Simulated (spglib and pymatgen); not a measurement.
# LiAg3: a form to analyse

This cell was written in a non-standard basis with a shifted origin.

```xyz
8
Lattice="5.7409 0.0000 0.0000 2.8704 -4.9718 0.0000 2.8704 -4.9718 -4.6584" Properties=species:S:1:pos:R:3 pbc="T T T"
Ag     3.4202    -0.5154    -0.3458
Ag     0.5739    -0.5154    -0.3458
Ag     1.9971    -2.9804    -0.3458
Ag     7.7380    -6.3228    -2.6750
Ag     3.4444    -3.8160    -2.6750
Ag     6.2907    -3.8160    -2.6750
Li     4.8675    -6.3088    -2.6750
Li     4.8676    -2.9943    -0.3458
```

### Question
What is the symmetry of this crystal? Give space group, standard cell and sites.

### Answer
Hexagonal, point group 6/mmm, Pearson symbol hP8; the primitive cell holds 8 atoms. Sites, in one of the equivalent choices of origin:

Space group P6₃/mmc (No. 194); a = 5.7409 Å, b = 5.7409 Å, c = 4.6584 Å, α = 90.00°, β = 90.00°, γ = 120.00°

```csv
atom,site,symmetry,x,y,z
Li,2d,-6m2,0.6667,0.3333,0.2500
Ag,6h,mm2,0.1681,0.3361,0.2500
```

The structure is the DFT-relaxed one (GGA, GGA+U or r2SCAN) of Materials Project entry mp-1185342. (spglib and pymatgen; tolerance 0.01 Å.)
